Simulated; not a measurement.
Output of an unnamed-code run (abridged):

```
WARN dft: RAYON_NUM_THREADS=1 ignored (pool sized by the plan → 1); use --threads N
Pseudopotentials: kind: paw
Pseudopotential: Ba, paw, valence charge 10
Pseudopotential: Zr, paw, valence charge 12
Pseudopotential: O, paw, valence charge 6
Crystal: 10 atoms, lattice volume = 360.254 Å³
Basis set: ecut = 420.4159175005146 eV, 6983 PW (Γ), exchange–correlation on 60×60×288 points (8 copies of the dense FFT grid, shifted against one another)
Bands: 50, of which v1, the nominal top of the filled ones, is band 40 counted from 1 (39 counted from 0)
Symmetry: 8 space group operations
Space group: P4mm (ITA 99), of the structure as read, at distance tolerance 7.1e-5 Å
k-points: 6 of 25
Initial density: superposition of atomic densities (neutral atoms: chi_scale 0, normalization atom), corrected by the library's trained network
Initial wavefunctions: pseudopotential atomic-orbital guess
Eigensolver: davidson
Functional: x = pbe(κ = 0.804, μ = 0.2195149727645171), c = pbe(β = 0.06672455060314922)
SCF iter   1: F=—  HF=-23687.043013 eV  |F-HF|=—  |Δ(HF+E_count)|=         —  Δρ=1.46e-3  dr2=6.12e-2  ethr=1.77e-3  ⟨swp⟩=10.2  Hψ=1510  notcnv=0
all-band conjugate gradients solve this SCF's bands
preconditioner: auto → Resta (q_TF=auto, 2.123 Å⁻¹)
SCF iter   2: F=—  HF=-23687.037897 eV  |F-HF|=—  |Δ(HF+E_count)|=   5.12e-3  Δρ=8.73e-4  dr2=8.26e-3  ethr=7.65e-5  ⟨swp⟩=3.0  Hψ=516  notcnv=0  defer=19
SCF iter   3: F=—  HF=-23687.037681 eV  |F-HF|=—  |Δ(HF+E_count)|=   2.16e-4  Δρ=8.76e-4  dr2=2.89e-3  ethr=1.03e-5  ⟨swp⟩=2.3  Hψ=494  notcnv=0  defer=19
SCF iter   4: F=—  HF=-23687.037252 eV  |F-HF|=—  |Δ(HF+E_count)|=   4.29e-4  Δρ=2.74e-4  dr2=3.10e-4  ethr=3.61e-6  ⟨swp⟩=2.0  Hψ=459  notcnv=0  defer=19
SCF iter   5: F=—  HF=-23687.037297 eV  |F-HF|=—  |Δ(HF+E_count)|=   4.49e-5  Δρ=9.53e-5  dr2=4.78e-5  ethr=3.88e-7  ⟨swp⟩=2.2  Hψ=461  notcnv=0  defer=19
SCF iter   6: F=—  HF=-23687.037275 eV  |F-HF|=—  |Δ(HF+E_count)|=   2.23e-5  Δρ=6.17e-5  dr2=1.37e-5  ethr=5.97e-8  ⟨swp⟩=2.0  Hψ=514  notcnv=0  defer=20
SCF iter   7: F=—  HF=-23687.037274 eV  |F-HF|=—  |Δ(HF+E_count)|=   7.15e-7  Δρ=2.13e-5  dr2=2.20e-6  ethr=1.71e-8  ⟨swp⟩=2.0  Hψ=428  notcnv=0  defer=20
SCF iter   8: F=—  HF=-23687.037275 eV  |F-HF|=—  |Δ(HF+E_count)|=   5.69e-7  Δρ=9.97e-6  dr2=3.29e-7  ethr=2.75e-9  ⟨swp⟩=2.0  Hψ=428  notcnv=0  defer=20
SCF iter   9: F=-23687.037275 eV  HF=-23687.037275 eV  |F-HF|=2.03e-8  |Δ(HF+E_count)|=   3.02e-8  Δρ=4.21e-6  dr2=5.42e-8  ethr=1.25e-10  ⟨swp⟩=15.5  Hψ=1589  notcnv=0
SCF 1 converged in 9 iterations: F = -23687.037275 eV  dr2 = 5.42e-8
SCF converged after 9 iterations
Free energy (F): -23687.037275 eV
Harris-Foulkes:  -23687.037275 eV  (|F-HF|=2.03e-8)
Internal energy: -23687.037275 eV  (E = F + TS)
E sigma→0 (E₀):  -23687.037275 eV
Fermi energy:    3.199972 eV
--- Per-component energies (eV) ---
  E_band       = -845.613183
  E_kinetic    = 2052.315889
  E_local      = -43068.890947  (includes V_loc(G=0)·N_el)
  E_nonlocal   = 552.109152
  E_hartree    = 20641.859828
  E_xc         = -1107.284094
  E_vxc        = -1224.256736  (∫ρ·V_xc dr)
  E_paw        = -17303.513717  (= ΣΔE_a)
  E_vpaw       = -440.610958  (= ΣTr[D̂ρ^β])
  E_aug_tail   = 0.014644  (compensation charges beyond the density's cutoff)
  E_ewald      = 14546.351970
  E_smearing   = -0.000000  (= −TS)
  E_closure    = 0.000000  (closes the sum)
  Σ components = -23687.037275   (vs F -23687.037275, Δ=0.00e0)
--- Forces (eV/Å), atoms counted from 1 ---
  atom   1  Ba     0.00000000     0.00000000    -0.69670028
  atom   2  Zr    -0.00000000     0.00000000     1.65490068
  atom   3  O     -0.00000000     0.00000000    -0.09664524
  atom   4  O      0.00000000     0.00000000    -1.30794157
  atom   5  O      0.00000000     0.00000000    -0.09664524
  atom   6  Ba    -0.00000000     0.00000000    -0.82953932
  atom   7  Zr    -0.00000000     0.00000000     1.19637184
  atom   8  O      0.00000000     0.00000000     0.05992030
  atom   9  O      0.00000000     0.00000000     0.05613075
  atom  10  O      0.00000000     0.00000000     0.05992030
  max |Σ_I F_I| component: 2.28e-4 eV/Å
--- Stress (GPa, compression-positive) ---
       -2.091195       0.000000      -0.000000
        0.000000      -2.091195       0.000000
       -0.000000       0.000000      -1.595764
  P = ⅓ Tr σ = -1.9261 GPa (-19.261 kbar)
  The stress holds the Pulay correction. Without it, at fixed plane waves, as pw.x and ABINIT print it: P = -2.1260 GPa
--- Band table (eV; the first three rows and the last of 6) ---
  k-point 0: bands = ["-45.9700", "-45.5121", "-24.6928", "-24.3033", "-23.9403", "-23.9403", "-23.7762", "-23.6755", "-23.6755", "-23.4972", "-14.9608", "-14.6030", "-14.4224", "-14.2071", "-13.9650", "-13.2484", "-9.9208", "-9.6485", "-9.6485", [...]
  k-point 1: bands = ["-45.9691", "-45.5112", "-24.6812", "-24.2958", "-24.0170", "-23.9385", "-23.7906", "-23.7411", "-23.6733", "-23.4824", "-14.8576", "-14.4451", "-14.3940", "-14.1152", "-13.7510", "-13.3099", "-9.9340", "-9.6320", "-9.6243", [...]
  k-point 2: bands = ["-45.9678", "-45.5095", "-24.6639", "-24.2831", "-24.1325", "-23.9357", "-23.9016", "-23.7439", "-23.6698", "-23.4709", "-14.8521", "-14.4766", "-14.0827", "-13.8721", "-13.4059", "-13.2384", "-9.9443", "-9.6122", "-9.5845", [...]
  k-point 5: bands = ["-45.9655", "-45.5069", "-24.6256", "-24.2761", "-24.1151", "-24.1120", "-23.8867", "-23.8841", "-23.7364", "-23.4773", "-14.4559", "-13.8985", "-13.8639", "-13.2993", "-13.2519", "-13.2282", "-10.0113", "-9.9421", "-9.8623", [...]
```

The structure:

```
CELL_PARAMETERS angstrom
      4.21095     0.00000     0.00000
      0.00000     4.21095     0.00000
      0.00000     0.00000    20.31651
ATOMIC_POSITIONS crystal
  Ba 0.00000 0.00000 0.44818
  Zr 0.50000 0.50000 0.34455
  O  0.00000 0.50000 0.34455
  O  0.50000 0.50000 0.44818
  O  0.50000 0.00000 0.34455
  Ba 0.00000 0.00000 0.65545
  Zr 0.50000 0.50000 0.55182
  O  0.00000 0.50000 0.55182
  O  0.50000 0.50000 0.65545
  O  0.50000 0.00000 0.55182
```

**Question.** Write an input that gives this output.

**Answer.** Other spellings and defaults could give the same log, and not every line can be read from it. The input that was run (DFT, PBE, plane waves, default PAW files):

Input for the unnamed code:
```yaml
# BaZrO3
crystal:
  lattice:
    - [4.21095000, 0.00000000, 0.00000000]
    - [0.00000000, 4.21095000, 0.00000000]
    - [0.00000000, 0.00000000, 20.31650900]
  atoms:
    - { symbol: Ba, position_ang: [0.00000000, 0.00000000, 9.10549364] }
    - { symbol: Zr, position_ang: [2.10547500, 2.10547500, 6.99999223] }
    - { symbol: O, position_ang: [0.00000000, 2.10547500, 6.99999223] }
    - { symbol: O, position_ang: [2.10547500, 2.10547500, 9.10549364] }
    - { symbol: O, position_ang: [2.10547500, 0.00000000, 6.99999223] }
    - { symbol: Ba, position_ang: [0.00000000, 0.00000000, 13.31651677] }
    - { symbol: Zr, position_ang: [2.10547500, 2.10547500, 11.21101536] }
    - { symbol: O, position_ang: [0.00000000, 2.10547500, 11.21101536] }
    - { symbol: O, position_ang: [2.10547500, 2.10547500, 13.31651677] }
    - { symbol: O, position_ang: [2.10547500, 0.00000000, 11.21101536] }
basis:
  ecutwfc: 30.9 Ry
kpoints:
  mp_grid:
    grid: [5, 5, 1]
hamiltonian:
  xc: pbe
  pseudopotentials:
    kind: paw
scf:
  occupations:
    method: fermi_dirac
    width: 0.0037 Ry
output:
  forces: true
  eigenvalues: true
  stress: true
```

The starting cell has typed, rounded lattice constants, without a prior relaxation at this level. The slab is cut from that crystal, and its faces are unrelaxed. Its lattice was rescaled by up to half a per cent. Spin polarisation is off, though cut faces can carry moments; a gap of a slab can lie between surface states. The two faces of this cut differ, and no dipole correction was used. Forces in this geometry exceed 1 eV/Å. Another mesh or the band path of this cell gives a smaller gap, so this value is not converged in the mesh.

The unnamed code is a quantum-chemistry and plane-wave program.
